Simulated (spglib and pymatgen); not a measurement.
A powder of Mo3WS8 is trigonal.

Simulated powder pattern, Mo Kα, λ = 0.71073 Å (kinematic, ideal powder, no thermal factors, no anomalous dispersion; the 18 strongest lines at most, above 1 %, up to 2θ = 45°):

| 2θ (°) | I/Imax (%) |
|---|---|
| 2.35 | 100 |
| 3.52 | 19 |
| 5.87 | 54 |
| 7.04 | 12 |
| 14.81 | 12 |
| 14.99 | 5.6 |
| 15.22 | 9.5 |
| 15.94 | 9.3 |
| 16.41 | 6.1 |
| 17.57 | 33 |
| 18.95 | 4.7 |
| 21.35 | 19 |
| 22.23 | 6.9 |
| 25.79 | 9.4 |
| 26.47 | 7.3 |
| 31.38 | 6.0 |
| 36.11 | 5.3 |
| 41.05 | 5.0 |

Q: Assign Miller indices and find the cell.

A: Centring P, a = b = 3.184 Å, c = 34.705 Å, α = β = 90.00°, γ = 120.00°. Lines: 2.35° (0002), 3.52° (0003), 5.87° (0005), 7.04° (0006), 14.81° (1 0 -1 0), 14.99° (0 1 -1 2)+(1 0 -1 2), 15.22° (1 0 -1 3)+(0 1 -1 3), 15.94° (1 0 -1 5)+(0 1 -1 5), 16.41° (0 1 -1 6)+(1 0 -1 6), 17.57° (1 0 -1 8)+(0 1 -1 8), 18.95° (1 0 -1 10)+(0 1 -1 10), 21.35° (0 1 -1 13)+(1 0 -1 13), 22.23° (1 0 -1 14)+(0 1 -1 14), 25.79° (1 1 -2 0), 26.47° (1 1 -2 5), 31.38° (0 2 -2 8)+(2 0 -2 8), 36.11° (1 1 -2 21), 41.05° (2 1 -3 8)+(1 2 -3 8). The structure behind the pattern has space group P3m1 (No. 156); the lines alone need not fix it.

Coordinates from mp-1027645 of the Materials Project (computed, not measured). By spglib and pymatgen, symprec 0.01 Å.
